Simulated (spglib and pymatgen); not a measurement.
Film: PrNiSn, P-62m (No. 189), a = b = 7.4316 Å, c = 4.0560 Å, α = β = 90.00°, γ = 120.00°.

Substrate: Pt, Fm-3m (No. 225), a = b = c = 3.9432 Å, α = β = γ = 90.00°; face (110).

Task: Find a small coincidence cell for low-index faces of PrNiSn on Pt (110), and its misfit.

Result: This is not unique; one that fits is lattice matching after Zur and McGill, cells up to 250 Å², about 3 % in length and 1 % in angle, strain as put on the film; geometry alone, chemistry at the interface ignored.

```csv
film face,film meshes,substrate meshes,area (Å²),side 1 (Å),side 2 (Å),angle (°),strain 1 (%),strain 2 (%)
(001),none,–,–,–,–,–,–,–
(100),3,8,88.0,3.94,22.31,90.0,-2.8,+0.0
(110),2,9,98.9,3.94,25.09,90.0,-2.8,-2.5
(101),none,–,–,–,–,–,–,–
```

Pt: The structure is the DFT-relaxed one (GGA, GGA+U or r2SCAN) of Materials Project entry mp-126.

The structure is the DFT-relaxed one (GGA, GGA+U or r2SCAN) of Materials Project entry mp-22376. Worked out with spglib and pymatgen to 0.01 Å.
